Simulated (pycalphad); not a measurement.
Computed with pycalphad from the COST 507 light-alloy database (1999), at 1 atm. The data set is of 1999 and partly superseded. Kinetics are ignored, which matters at the lower temperatures.

Problem. How does the equilibrium phase assembly of Mg-0.7359Zn-2.963Cu (wt.%) change on cooling from 777 °C to 77 °C?

Solution. 
```tsv
T (°C)	phases above	phases below
638.0	LIQUID	HCP_A3 + LIQUID
474.8	HCP_A3 + LIQUID	CUMG2 + HCP_A3 + LIQUID
459.8	CUMG2 + HCP_A3 + LIQUID	CUMG2 + HCP_A3
323.8	CUMG2 + HCP_A3	CUMG2 + HCP_A3 + LAVES_C15
```
Changes were sought between steps of 20 K, so a narrower field can be missed.

Database names, with the compositions (at.%) that they take in these runs: CUMG2: Mg 67 Cu 33; LAVES_C15: Zn 33-36 Mg 33 Cu 30-33. HCP_A3 is hcp.
